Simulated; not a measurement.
In doubt: masses and optical values from hybrid runs of this build are listed as unsure (in some of the runs), which bears on the screening that GW takes from such a start.

The crystal is MoSO (2H monolayer (Janus)).

The cell holds 3 atoms: 1 Mo, 1 O and 1 S. Its edges and angles: a = 3.000 Å, b = 3.000 Å, c = 28.800 Å, α = 90.0°, β = 90.0°, γ = 120.0°. Vacuum lies along c.

```
Mo O S
1.0
     3.00001    0.00000    0.00000
    -1.50001    2.59809    0.00000
     0.00000    0.00000   28.80000
Mo O S
1 1 1
Direct
  0.33333 0.66667 0.50833
  0.66667 0.33333 0.54822
  0.66667 0.33333 0.45178
```

The structure was relaxed with PBE. The runs that relaxed it are not among those shown.

Gaps computed with an electronic-structure code without a self-energy: HSE06 1.63 eV, r2SCAN 1.18 eV and PBE0 2.32 eV.

Estimate the G0W0@HSE06 gap with 6×6×1 mesh, 202 empty bands, screening to 54 eV, PAW set soft_1 files.

About 2.11 eV: on its mesh the run moves the gap from 1.63 eV by +0.48 eV. Among the scalar-relativistic levels given, PBE0 is nearest (+0.21 eV). Bands and cutoff are finite, so the gap is not at the basis limit. The miss can reach some tenths of an eV and take either sign; the mesh is an error of its own. The mesh in the plane is coarse for a sheet; gap and any exciton binding can still move on denser ones. The many-body steps are scalar-relativistic: spin-orbit coupling is not in them.

Measured cost of this study's runs, whether or not they are used above (MoSO, 3 atoms), all on 4 threads of Arm Neoverse V2, shared host:

| run | level | k-mesh | cutoff | empty bands | screening cutoff | frequencies | wall time |
| --- | --- | --- | --- | --- | --- | --- | --- |
| SCF and bands | HSE06 | 6×6×1 | 420 eV | – | – | – | 32 s |
| SCF and bands | r2SCAN | 9×9×1 | 500 eV | – | – | – | 5.8 s |
| G0W0 | HSE06 | 6×6×1 | 420 eV | 202 | 54 eV | contour deformation | 2.1 min |
| SCF and bands | PBE0 | 6×6×1 | 420 eV | – | – | – | 28 s |

[Paths, hosts, dates, memory and timing lines, banners, echoed tables and standing remarks are left out of the program output.]

[Logs are printed without paths, hosts, clocks, repeated set-up lines and the standing remarks that a program may print on its own settings, such as how far it seeks lower states.]

[Runs of the session that timed out or met a known fault of the program may be left out.]

[Cells called generated may have been cut or substituted from an entry of the Crystallography Open Database or the Materials Project.]

[Hosts, paths, dates, database ids (printed as entryN), source tags and the programs' standing remarks are cut or masked in the printed files.]
